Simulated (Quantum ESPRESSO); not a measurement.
# Collinear magnetic orders of Ce3AlC with Quantum ESPRESSO, part 2 of 2

A self-consistent run ends on one state, which hangs on the start. Several orders of Ce3AlC are started in Quantum ESPRESSO and their energies compared.

Quantum ESPRESSO 7.5; PBE with U = 6 eV on Ce f (atomic projectors); plane waves with SSSP 1.3 efficiency PBE potentials, no spin-orbit coupling.

So far, absolute magnetization (μB): step 2 (run 1 (ferro +++)) 1.96.

**3. Run 2 (ferri ++−)**

The input, pw.in:

```
&CONTROL
  calculation = 'scf'
  prefix = 'pwscf'
  outdir = './tmp'
  pseudo_dir = './pseudo'
  disk_io = 'nowf'
/
&SYSTEM
  ibrav = 0
  nat = 5
  ntyp = 4
  ecutwfc = 50
  ecutrho = 400
  nbnd = 31
  occupations = 'smearing'
  smearing = 'fd'
  degauss = 0.00734986
  nspin = 2
  starting_magnetization(1) = 0.0833
  starting_magnetization(2) = -0.0833
  starting_magnetization(3) = 0
  starting_magnetization(4) = 0
/
&ELECTRONS
  conv_thr = 1d-08
  electron_maxstep = 150
  mixing_beta = 0.3
/
ATOMIC_SPECIES
Ce1   140.1160 Ce.paw.z_12.atompaw.wentzcovitch.v1.2.upf
Ce2   140.1160 Ce.paw.z_12.atompaw.wentzcovitch.v1.2.upf
Al     26.9815 Al.pbe-n-kjpaw_psl.1.0.0.UPF
C      12.0110 C.pbe-n-kjpaw_psl.1.0.0.UPF
CELL_PARAMETERS bohr
   9.4246430318    0.0000000000    0.0000000000
   0.0000000000    9.4246430318    0.0000000000
   0.0000000000    0.0000000000    9.4246430318
ATOMIC_POSITIONS crystal
Ce1     0.0000000000    0.5000000000    0.5000000000
Ce1     0.5000000000    0.0000000000    0.5000000000
Ce2     0.5000000000    0.5000000000    0.0000000000
Al      0.0000000000    0.0000000000    0.0000000000
C       0.5000000000    0.5000000000    0.5000000000
K_POINTS automatic
6 6 6 0 0 0
HUBBARD {atomic}
U Ce1-4f 6.0000
U Ce2-4f 6.0000
```

On the command line:

```bash
> OMP_NUM_THREADS=1 mpirun -n 4 pw.x -nk 4 -in pw.in > pw.out
```

Output:

```text
[banner, memory and clock lines left out]
Program PWSCF v.7.5 starts

     file Ce.paw.z_12.atompaw.wentzcovitch.v1.2.upf: wavefunction(s)  6S 0P 5D 0D 4F 0F renormalized
     file Ce.paw.z_12.atompaw.wentzcovitch.v1.2.upf: wavefunction(s)  6S 0P 5D 0D 4F 0F renormalized
     file Al.pbe-n-kjpaw_psl.1.0.0.UPF: wavefunction(s)  3S 3P renormalized
     file C.pbe-n-kjpaw_psl.1.0.0.UPF: wavefunction(s)  2S 2P renormalized
     Message from routine setup:
     using ibrav=0 with symmetry is DISCOURAGED, use correct ibrav instead

     bravais-lattice index     =            0
     lattice parameter (alat)  =       9.4246  a.u.
     unit-cell volume          =     837.1335 (a.u.)^3
     number of atoms/cell      =            5
     number of atomic types    =            4
     number of electrons       =        43.00
     number of Kohn-Sham states=           31
     kinetic-energy cutoff     =      50.0000  Ry
     charge density cutoff     =     400.0000  Ry
     scf convergence threshold =      1.0E-08
     mixing beta               =       0.3000
     number of iterations used =            8  plain     mixing
     Exchange-correlation= SLA  PW   PBX  PBC
                           (   1   4   3   4   0   0   0)
     Hubbard projectors: atomic
     Hubbard parameters of DFT+U (Dudarev formulation) in eV:
     U(Ce1-4f) =  6.0000
     U(Ce2-4f) =  6.0000

     Internal variables: lda_plus_u =T, lda_plus_u_kind = 0

     Internal variables: orbital_resolved =F, hub_pot_fix =F, apply_U = F

     celldm(1)=   9.424643  celldm(2)=   0.000000  celldm(3)=   0.000000
     celldm(4)=   0.000000  celldm(5)=   0.000000  celldm(6)=   0.000000

     crystal axes: (cart. coord. in units of alat)
               a(1) = (   1.000000   0.000000   0.000000 )
               a(2) = (   0.000000   1.000000   0.000000 )
               a(3) = (   0.000000   0.000000   1.000000 )

     reciprocal axes: (cart. coord. in units 2 pi/alat)
               b(1) = (  1.000000  0.000000  0.000000 )
               b(2) = (  0.000000  1.000000  0.000000 )
               b(3) = (  0.000000  0.000000  1.000000 )

     PseudoPot. # 1 for Ce read from file:
     Ce.paw.z_12.atompaw.wentzcovitch.v1.2.upf
     Pseudo is Projector augmented-wave + core cor, Zval = 12.0

     PseudoPot. # 2 for Ce read from file:
     Ce.paw.z_12.atompaw.wentzcovitch.v1.2.upf
     Pseudo is Projector augmented-wave + core cor, Zval = 12.0

     PseudoPot. # 3 for Al read from file:
     Al.pbe-n-kjpaw_psl.1.0.0.UPF
     Pseudo is Projector augmented-wave + core cor, Zval =  3.0

     PseudoPot. # 4 for C  read from file:
     C.pbe-n-kjpaw_psl.1.0.0.UPF
     Pseudo is Projector augmented-wave + core cor, Zval =  4.0

     atomic species   valence    mass     pseudopotential
     Ce1              12.00   140.11600     Ce( 1.00)
     Ce2              12.00   140.11600     Ce( 1.00)
     Al                3.00    26.98150     Al( 1.00)
     C                 4.00    12.01100     C ( 1.00)

     Starting magnetic structure
     atomic species   magnetization
     Ce1             0.083
     Ce2            -0.083
     Al              0.000
     C               0.000

     16 Sym. Ops., with inversion, found

   Cartesian axes

     site n.     atom                  positions (alat units)
         1        Ce1    tau(   1) = (   0.0000000   0.5000000   0.5000000  )
         2        Ce1    tau(   2) = (   0.5000000   0.0000000   0.5000000  )
         3        Ce2    tau(   3) = (   0.5000000   0.5000000   0.0000000  )
         4        Al     tau(   4) = (   0.0000000   0.0000000   0.0000000  )
         5        C      tau(   5) = (   0.5000000   0.5000000   0.5000000  )

     number of k points=    40  Fermi-Dirac smearing, width (Ry)=  0.0073
                       cart. coord. in units 2pi/alat
        k(    1) = (   0.0000000   0.0000000   0.0000000), wk =   0.0046296
        k(    2) = (   0.0000000   0.0000000   0.1666667), wk =   0.0092593
        k(    3) = (   0.0000000   0.0000000   0.3333333), wk =   0.0092593
        k(    4) = (   0.0000000   0.0000000  -0.5000000), wk =   0.0046296
        k(    5) = (   0.0000000   0.1666667   0.1666667), wk =   0.0370370
        [... 35 further k-points ...]

     Dense  grid:   112931 G-vectors     FFT dimensions: (  60,  60,  60)

     Smooth grid:    39847 G-vectors     FFT dimensions: (  45,  45,  45)

     Generating pointlists ...
     new r_m :   0.2063 (alat units)  1.9438 (a.u.) for type    1
     new r_m :   0.2063 (alat units)  1.9438 (a.u.) for type    2
     new r_m :   0.2917 (alat units)  2.7490 (a.u.) for type    3
     new r_m :   0.2063 (alat units)  1.9438 (a.u.) for type    4

     Initial potential from superposition of free atoms

     starting charge      42.9767, renormalised to      43.0000

     STARTING HUBBARD OCCUPATIONS:

     =================== HUBBARD OCCUPATIONS ===================
     ------------------------ ATOM    1 ------------------------
     Tr[ns(  1)] (up, down, total) =   1.00000  0.00000  1.00000
     Atomic magnetic moment for atom   1 =   1.00000
     [... lines left out ...]
     ------------------------ ATOM    2 ------------------------
     Tr[ns(  2)] (up, down, total) =   1.00000  0.00000  1.00000
     Atomic magnetic moment for atom   2 =   1.00000
     [... lines left out ...]
     ------------------------ ATOM    3 ------------------------
     Tr[ns(  3)] (up, down, total) =   0.00000  1.00000  1.00000
     Atomic magnetic moment for atom   3 =  -1.00000
     [... lines left out ...]
     Number of occupied Hubbard levels =    3.0000

     Atomic wfc used for Hubbard projectors are NOT orthogonalized

     Starting wfcs are  104 randomized atomic wfcs
     Checking if some PAW data can be deallocated...

     Self-consistent Calculation

     iteration #  1     ecut=    50.00 Ry     beta= 0.30
     Davidson diagonalization with overlap
     ethr =  1.00E-02,  avg # of iterations =  2.0

     =================== HUBBARD OCCUPATIONS ===================
     ------------------------ ATOM    1 ------------------------
     Tr[ns(  1)] (up, down, total) =   0.07046  0.23102  0.30149
     Atomic magnetic moment for atom   1 =  -0.16056
     [... lines left out ...]
     ------------------------ ATOM    2 ------------------------
     Tr[ns(  2)] (up, down, total) =   0.07046  0.23102  0.30149
     Atomic magnetic moment for atom   2 =  -0.16056
     [... lines left out ...]
     ------------------------ ATOM    3 ------------------------
     Tr[ns(  3)] (up, down, total) =   1.96189  2.79158  4.75348
     Atomic magnetic moment for atom   3 =  -0.82969
     [... lines left out ...]
     Number of occupied Hubbard levels =    5.3565

     total energy              =   -1494.81818122 Ry
     estimated scf accuracy    <      11.74876473 Ry

     total magnetization       =    -0.75 Bohr mag/cell
     absolute magnetization    =     2.67 Bohr mag/cell

     iteration #  2     ecut=    50.00 Ry     beta= 0.30
     Davidson diagonalization with overlap
     ethr =  1.00E-02,  avg # of iterations =  6.0

     total energy              =   -1499.09520932 Ry
     estimated scf accuracy    <      29.61773816 Ry

     total magnetization       =    -4.89 Bohr mag/cell
     absolute magnetization    =     5.36 Bohr mag/cell

     [... further iterations left out ...]

     iteration # 60     ecut=    50.00 Ry     beta= 0.30
     Davidson diagonalization with overlap
     ethr =  1.30E-10,  avg # of iterations =  8.7

     negative rho (up, down):  1.101E-02 0.000E+00

     total energy              =   -1503.85622885 Ry
     estimated scf accuracy    <       0.00000001 Ry

     total magnetization       =    -2.91 Bohr mag/cell
     absolute magnetization    =     3.34 Bohr mag/cell

     iteration # 61     ecut=    50.00 Ry     beta= 0.30
     Davidson diagonalization with overlap
     ethr =  2.47E-11,  avg # of iterations =  5.3

     negative rho (up, down):  1.101E-02 0.000E+00

     Magnetic moment per site  (integrated on atomic sphere of radius R)
     atom   1 (R=0.206)  charge=  7.7770  magn= -0.9090
     atom   2 (R=0.206)  charge=  7.7770  magn= -0.9090
     atom   3 (R=0.206)  charge=  7.7770  magn= -0.9090
     atom   4 (R=0.292)  charge=  2.6186  magn=  0.0265
     atom   5 (R=0.206)  charge=  4.1284  magn=  0.1626

     End of self-consistent calculation

     =================== HUBBARD OCCUPATIONS ===================
     ------------------------ ATOM    1 ------------------------
     Tr[ns(  1)] (up, down, total) =   0.06080  1.00938  1.07019
     Atomic magnetic moment for atom   1 =  -0.94858
     [... lines left out ...]
     ------------------------ ATOM    2 ------------------------
     Tr[ns(  2)] (up, down, total) =   0.06080  1.00938  1.07019
     Atomic magnetic moment for atom   2 =  -0.94858
     [... lines left out ...]
     ------------------------ ATOM    3 ------------------------
     Tr[ns(  3)] (up, down, total) =   0.06080  1.00943  1.07022
     Atomic magnetic moment for atom   3 =  -0.94863
     [... lines left out ...]
     Number of occupied Hubbard levels =    3.2106

     [... lines left out ...]
     the Fermi energy is    11.3043 ev

!    total energy              =   -1503.85622887 Ry
     total all-electron energy =     -2007.763108 Ry
     estimated scf accuracy    <          5.3E-10 Ry
     smearing contrib. (-TS)   =      -0.00717333 Ry
     internal energy E=F+TS    =   -1503.84905554 Ry

     The total energy is F=E-TS. E is the sum of the following terms:
     one-electron contribution =     -35.19745747 Ry
     hartree contribution      =      44.55976625 Ry
     xc contribution           =     -48.56058902 Ry
     ewald contribution        =    -209.30693742 Ry
     Hubbard energy            =       0.08318266 Ry
     one-center paw contrib.   =   -1255.42702054 Ry

     total magnetization       =    -2.91 Bohr mag/cell
     absolute magnetization    =     3.34 Bohr mag/cell

     convergence has been achieved in  61 iterations
```

Run time: 9.8 min. Hardware: 4 MPI ranks of Intel Xeon Platinum 8375C at 2.90GHz (Ice Lake), shared host; peak memory 1.9 GiB.

Spin moment in the atom's sphere by atom:

| atom | spin moment in the atom's sphere (μB) |
| --- | --- |
| Ce1 | -0.909 |
| Ce2 | -0.909 |
| Ce3 | -0.909 |
| Al4 | 0.026 |
| C5 | 0.163 |

Numbers from this step:

* smearing term TS: 0.09760 eV
* magnetization: -2.909 μB
* absolute magnetization: 3.335 μB
* final state: ferromagnetic

The typed signs were not kept.

**4. Run 3, typed as no spin polarisation**

The input, pw.in:

```
&CONTROL
  calculation = 'scf'
  prefix = 'pwscf'
  outdir = './tmp'
  pseudo_dir = './pseudo'
  disk_io = 'nowf'
/
&SYSTEM
  ibrav = 0
  nat = 5
  ntyp = 3
  ecutwfc = 50
  ecutrho = 400
  nbnd = 31
  occupations = 'smearing'
  smearing = 'fd'
  degauss = 0.00734986
/
&ELECTRONS
  conv_thr = 1d-08
  electron_maxstep = 150
  mixing_beta = 0.3
/
ATOMIC_SPECIES
Ce    140.1160 Ce.paw.z_12.atompaw.wentzcovitch.v1.2.upf
Al     26.9815 Al.pbe-n-kjpaw_psl.1.0.0.UPF
C      12.0110 C.pbe-n-kjpaw_psl.1.0.0.UPF
CELL_PARAMETERS bohr
   9.4246430318    0.0000000000    0.0000000000
   0.0000000000    9.4246430318    0.0000000000
   0.0000000000    0.0000000000    9.4246430318
ATOMIC_POSITIONS crystal
Ce      0.0000000000    0.5000000000    0.5000000000
Ce      0.5000000000    0.0000000000    0.5000000000
Ce      0.5000000000    0.5000000000    0.0000000000
Al      0.0000000000    0.0000000000    0.0000000000
C       0.5000000000    0.5000000000    0.5000000000
K_POINTS automatic
6 6 6 0 0 0
HUBBARD {atomic}
U Ce-4f 6.0000
```

Output:

```text
     [... lines left out ...]
Program PWSCF v.7.5 starts
     [... lines left out ...]
     number of atoms/cell      =            5
     [... lines left out ...]
     number of electrons       =        43.00
     number of Kohn-Sham states=           31
     kinetic-energy cutoff     =      50.0000  Ry
     charge density cutoff     =     400.0000  Ry
     scf convergence threshold =      1.0E-08
     [... lines left out ...]
     48 Sym. Ops., with inversion, found
     [... lines left out ...]
     number of k points=    20  Fermi-Dirac smearing, width (Ry)=  0.0073
     [... lines left out ...]
     iteration # 27     ecut=    50.00 Ry     beta= 0.30
     [... lines left out ...]
     Tr[ns(  1)] =   0.84998
     [... lines left out ...]
     Tr[ns(  2)] =   0.84998
     [... lines left out ...]
     Tr[ns(  3)] =   0.84998
     [... lines left out ...]
     the Fermi energy is    11.4940 ev
!    total energy              =   -1503.59308404 Ry
     [... lines left out ...]
     estimated scf accuracy    <          6.2E-09 Ry
     smearing contrib. (-TS)   =      -0.02419961 Ry
     [... lines left out ...]
     convergence has been achieved in  27 iterations
```

It took 97 s on 4 MPI ranks; peak memory 1.5 GiB; 6.5 min of CPU time.

This step gave:

```yaml
smearing_term_ts: 0.3293 eV
final_state: non-magnetic (no spin polarisation)
```

**5. Energies of the orders**

An order is kept where moments of 0.15 μB or more survive with the typed signs; meshes match where a doubled cell samples the same k points as the first cell.

Orders:

| start | final state | typed order kept | energy over the lowest (meV a seeded atom) | largest site moment (μB) | net moment (μB a cell of the first run) | mesh matched | CPU time (s) |
| --- | --- | --- | --- | --- | --- | --- | --- |
| ferro +++ | ferromagnetic | yes | 1277 | 0.5265 | 1.642 | yes | 1294 |
| ferri ++- | ferromagnetic | no | 0 | 0.909 | 2.909 | yes | 2346 |
| no spin polarisation | non-magnetic | - | 1193 | 0 | 0 | yes | 388.9 |

**6. Fillings of the first corrected shells**

| start | type | spin | occupation numbers |
| --- | --- | --- | --- |
| ferro +++ | Ce | up | 0.004 0.005 0.005 0.010 0.023 0.023 0.040 |
| ferro +++ | Ce | down | 0.004 0.009 0.009 0.015 0.210 0.210 0.237 |
| ferro +++ | Ce | up | 0.004 0.005 0.005 0.010 0.023 0.023 0.040 |
| ferro +++ | Ce | down | 0.004 0.009 0.009 0.015 0.210 0.210 0.237 |
| ferri ++- | Ce1 | up | 0.003 0.003 0.003 0.004 0.013 0.013 0.022 |
| ferri ++- | Ce1 | down | 0.003 0.003 0.003 0.006 0.011 0.012 0.971 |
| ferri ++- | Ce1 | up | 0.003 0.003 0.003 0.004 0.013 0.013 0.022 |
| ferri ++- | Ce1 | down | 0.003 0.003 0.003 0.006 0.011 0.012 0.971 |

**7. Results**

```json
{
  "moments, largest by run": "0.527, 0.909, 0 μB",
  "spread of the energies of the runs with moments": "1277 meV a seeded atom"
}
```

In words: Under a U these runs seem to end in unlike orbital states: the fillings of their corrected shells differ, or their energies lie too far apart for exchange alone. The differences are then no exchange energies, and the ranking says little of the magnetic order. Seeding all runs from one set of occupation matrices is the usual remedy. Open 4f shells have many stationary orbital fillings, so the state need not be the lowest, and spin-only moments miss the orbital part. Energies are free energies at an electronic temperature of 1160 K, which lowers moments and differences where the moments are itinerant.

[Logs and program files are shortened in this print: banners, set-up blocks, solver, clock and traceback lines can be left out without a mark of their own.]

[Logs are printed without paths, hosts, clocks, repeated set-up lines and the standing remarks that a program may print on its own settings, such as how far it seeks lower states.]

[Hosts, paths, dates, database ids (printed as entryN), source tags and the programs' standing remarks are cut or masked in the printed files.]

[Where a cell is said to come from a database of computed structures, the database is the Materials Project.]
